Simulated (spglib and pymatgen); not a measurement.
CsMnFeF₆ structure problem

CsMnFeF₆: orthorhombic, a = 7.6004 Å, b = 7.6316 Å, c = 10.8061 Å, α = 90.00°, β = 90.00°, γ = 90.00°.

**Question.** Compute d for (332) and (213) and their interplanar angle.

**Answer.** d(332) = 1.704 Å, d(213) = 2.473 Å, angle between normals 29.4°; both lie in the zone [7 -5 -3].

**Question.** Compute d for (133) and (302) and their interplanar angle.

**Answer.** d(133) = 2.004 Å, d(302) = 2.294 Å, angle between normals 61.6°; both lie in the zone [6 7 -9].

**Question.** Give the spacings of the planes (131) and (2 -2 1) and the angle between them.

**Answer.** d(131) = 2.354 Å, d(2 -2 1) = 2.613 Å, angle between normals 111.6°; both lie in the zone [5 1 -8].

Structure: Materials Project mp-1228982, relaxed with DFT. (spglib and pymatgen; tolerance 0.01 Å.)
